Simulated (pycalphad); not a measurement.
CALPHAD calculation (pycalphad, COST 507 light-alloy database (1999)), 1 atm. The data set is of 1999 and partly superseded. Diffusion is slow at the low end, where real alloys seldom reach equilibrium.

Question: How does the equilibrium phase assembly of Al-85.74Zr (wt.%) change on cooling from 1577 °C to 227 °C?

Answer: 
```
T (°C)     phases above     phases below
------  ---------------  ---------------
1446.3           LIQUID  AL4ZR5 + LIQUID
1428.7  AL4ZR5 + LIQUID  AL2ZR3 + LIQUID
1382.7  AL2ZR3 + LIQUID  AL3ZR5 + LIQUID
1375.6  AL3ZR5 + LIQUID  AL3ZR5 + BCC_A2
1251.3  AL3ZR5 + BCC_A2   AL3ZR5 + ALZR2
968.5    AL3ZR5 + ALZR2   AL2ZR3 + ALZR2
```
Changes were sought between steps of 25 K, so a narrower field can be missed.

Database names, with the compositions (at.%) that they take in these runs: AL2ZR3: Zr 60 Al 40; AL3ZR5: Zr 62 Al 37; ALZR2: Zr 67 Al 33. BCC_A2 is bcc.
